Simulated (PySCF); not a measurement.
Computed shifts of a molecule C3H5BO2, PBE0/pcSseg-1 run with PySCF, GIAO, gas phase, equivalent atoms averaged, in ppm (number of nuclei): ¹³C: 107.6 (1), 87.0 (1), 9.3 (1). ¹H: 4.56 (1), 4.38 (1), 2.49 (3). References: ¹³C against TMS (σ = 186.3 ppm); ¹¹B against BF3 (σ = 88.8 ppm); ¹⁷O against H2O (σ = 334.2 ppm); ¹H against TMS (σ = 31.56 ppm), references at their B3LYP-D3(BJ)/def2-TZVP geometries, non-relativistic. The structure is a stationary point at PBE-D3(BJ)/def2-SVP. Other conformers were not sampled.

**Question.** Identify the compound among the candidates.
A. CC#CB(O)O
B. C=C1COB1O
C. CB1OCC1=O
D. CC1=CB(O)O1

**Answer.** A, CC#CB(O)O
